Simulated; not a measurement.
C₃H₁₂BN, charge -1, doublet, at the geometry of the source list (a state made from the parent by changing its charge; the spin is typed, not shown lowest) (a gas-phase anion, which may not be bound at this level); R2SCAN/6-31G** in the program.

Input for the program:
Input for the program:
```yaml
crystal:
  periodic: [false, false, false]
  atoms:
    - {symbol: B, position_ang: [0.73750000, 1.03520000, 0.98470000]}
    - {symbol: H, position_ang: [1.90450000, 0.92400000, 0.77220000]}
    - {symbol: H, position_ang: [0.32390000, 2.11630000, 0.70250000]}
    - {symbol: H, position_ang: [0.44290000, 0.70950000, 2.09220000]}
    - {symbol: C, position_ang: [0.28370000, 0.31700000, -1.41040000]}
    - {symbol: N, position_ang: [-0.02000000, -0.02810000, -0.02680000]}
    - {symbol: C, position_ang: [-1.46080000, 0.04080000, 0.18640000]}
    - {symbol: C, position_ang: [0.44840000, -1.38070000, 0.25100000]}
    - {symbol: H, position_ang: [-0.19710000, -0.37960000, -2.10670000]}
    - {symbol: H, position_ang: [1.36090000, 0.29130000, -1.56150000]}
    - {symbol: H, position_ang: [-0.06310000, 1.32760000, -1.61550000]}
    - {symbol: H, position_ang: [-1.68590000, -0.21350000, 1.22000000]}
    - {symbol: H, position_ang: [-1.99290000, -0.64740000, -0.48030000]}
    - {symbol: H, position_ang: [-1.80510000, 1.05680000, 0.00480000]}
    - {symbol: H, position_ang: [-0.04610000, -2.11190000, -0.39860000]}
    - {symbol: H, position_ang: [1.52390000, -1.43000000, 0.09490000]}
    - {symbol: H, position_ang: [0.24530000, -1.62730000, 1.29110000]}
basis:
  gaussian:
    orbitals: 6-31G__.json
hamiltonian:
  xc: r2scan
total_charge: -1
magnetization: {spin_polarized: false, initial_magnetization: 1}
```
The basis file holds 6-31G** in the JSON format of the Basis Set Exchange.

Q: What does the program print? Leave out banner, timings and long lists.

A: 
```
Functional definition: r2SCAN
1486 factors; their error is unknown
mean field evaluation 1: about -5461.3906 eV, gradient 4.1e1 eV
mean field evaluation 2: about -5460.4833 eV, gradient 4.7e1 eV
mean field evaluation 4: about -5466.3054 eV, gradient 1.6e0 eV
mean field evaluation 8: about -5466.3153 eV, gradient 7.7e-2 eV
mean field evaluation 16: about -5466.2177 eV, gradient 3.6e-4 eV
mean field evaluation 32: about -5459.6386 eV, gradient 4.1e1 eV
mean field -5466.21774211 eV, -200.8797968869 hartree, gradient 1.9e-5 eV, S^2 0.750000; 2 other end points of the search recorded, 0 dependent functions left out
reference -5466.21775077 eV, -200.8797972053 hartree; 22, 21 occupied and 113, 114 virtual orbitals, 1486 factors
Total energy: -5466.21775077 eV, -200.8797972053 hartree
```
